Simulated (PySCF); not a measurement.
CF$_{3}$I, charge +1, doublet, at a GFN2-xTB geometry (a state made from the parent by changing its charge; the spin is typed, not shown lowest) (all electrons, no relativity). Base run: PySCF with HF/3-21G.

PySCF was given this input:
```python
from pyscf import gto, scf

mol = gto.Mole()
mol.atom = '''
    F    -1.797752    1.188896   -0.240304
    C    -1.513797   -0.032860   -0.039150
    F    -1.796453   -0.484531    1.114055
    F    -1.734198   -0.820029   -1.011554
    I     1.076197    0.023361    0.027832
'''
mol.basis = '3-21g'
mol.charge = 1
mol.spin = 1
mol.verbose = 4
mol.build()

mf = scf.UHF(mol)
mf.kernel()
mo_i, mo_e, stable_i, stable_e = mf.stability(internal=True, external=True, return_status=True, nroots=6, tol=1e-6)
print('internally stable:', stable_i, ' externally stable:', stable_e)
if not stable_i:
    umf = mf.copy()
    umf.scf_summary = {}
    umf.kernel(umf.make_rdm1(mo_i, mf.mo_occ))
mf.analyze()
```

The bond that is stretched is that between atoms 5 and 2. A test that says stable can miss a lower solution.

The base run was repeated with changes; each row names its change, and settings that it needs were set with it.

```tsv
change	ΔE vs base (kcal/mol)	<S^2>	stability test says	outcome
base	0.000	0.835	stable	converged
bond × 1.25	10.37	1.202	stable	converged
bond × 1.5	-	-	-	not converged
bond × 1.8	30.84	0.754	stable	converged
bond × 2.2	20.61	1.754	stable	converged
bond × 3.0	33.19	0.750	stable	converged
```

On stretching, the SCF can end on different states; <S^2> shows the spin contamination of each.
